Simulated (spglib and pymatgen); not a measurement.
```
CELL_PARAMETERS angstrom
      5.67516     0.00000     0.00000
      0.00000     5.05806     0.00000
     -3.10274     0.00000     5.36380
ATOMIC_POSITIONS crystal
  Li 0.50000 0.50000 0.00000
  Li 0.50000 0.00000 0.50000
  Ag 0.00000 0.50000 0.50000
  Ag 0.00000 0.00000 0.00000
  F  0.34122 0.69581 0.64863
  F  0.65878 0.30419 0.35137
  F  0.65878 0.19581 0.85137
  F  0.34122 0.80419 0.14863
  F  0.84244 0.67193 0.17761
  F  0.15756 0.32807 0.82239
  F  0.15756 0.17193 0.32239
  F  0.84244 0.82807 0.67761
```

Q: Give it as an XYZ file.

A: 
```xyz
12
Lattice="5.6752 0.0000 0.0000 0.0000 5.0581 0.0000 -3.1027 0.0000 5.3638" Properties=species:S:1:pos:R:3 pbc="T T T"
Li     2.8376     2.5290     0.0000
Li     1.2862     0.0000     2.6819
Ag    -1.5514     2.5290     2.6819
Ag     0.0000     0.0000     0.0000
F     -0.0761     3.5194     3.4791
F      2.6485     1.5386     1.8847
F      1.0971     0.9904     4.5666
F      1.4753     4.0676     0.7972
F      4.2299     3.3987     0.9527
F     -1.6575     1.6594     4.4111
F     -0.1061     0.8696     1.7292
F      2.6785     4.1884     3.6346
```

The structure is the DFT-relaxed one (GGA, GGA+U or r2SCAN) of Materials Project entry mp-761914. Analysis: spglib and pymatgen, 0.01 Å.
